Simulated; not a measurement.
Band structure of CaBr2 (P1, 6 atoms in the cell).

```
CELL_PARAMETERS angstrom
      6.80812     0.00000     0.00000
      0.00000     6.80812     0.00000
      0.00000     0.00000     4.37987
ATOMIC_POSITIONS crystal
  Ca 0.01819 0.00823 0.00694
  Ca 0.49928 0.49101 0.51083
  Br 0.79944 0.19818 0.51831
  Br 0.19825 0.80784 0.49721
  Br 0.30789 0.29639 0.97595
  Br 0.67693 0.69835 0.99076
```

Computed with PBEsol, PAW files made with PBE (plane waves).

Settings: basis.ecutwfc = 30.9 Ry; kpoints.mp_grid.grid = 2 2 3; hamiltonian.xc = pbesol; hamiltonian.pseudopotentials = {kind: paw} (the program's default PAW files); scf.occupations.method = fixed; kpoints.band_path.npoints = 8.

The starting cell comes from a database of computed structures (which also holds hypothetical and non-ambient phases and stackings), without a prior relaxation at this level. Its atoms were displaced at random from the sites of space group no. 136.

### Question
Predict the gap along the standard path and the places of the band edges.

### Answer
The gap along the path is 4.33 eV, direct at Γ to within 0.01 eV.

Levels in eV from the top of the valence band on the path, bands 21 to 28:
```csv
point,21,22,23,24,25,26,27,28
Γ,-0.55,-0.35,-0.28,0.00,4.33,4.36,4.83,5.26
X,-0.91,-0.82,-0.46,-0.28,4.74,4.77,5.40,5.47
M,-0.87,-0.82,-0.67,-0.56,4.62,4.70,5.30,5.34
Z,-1.09,-0.92,-0.77,-0.64,5.22,5.36,5.42,5.54
R,-0.93,-0.85,-0.55,-0.49,4.67,4.72,5.62,5.69
A,-0.71,-0.60,-0.44,-0.35,5.07,5.15,5.21,5.32
```

Keys are those of the program.
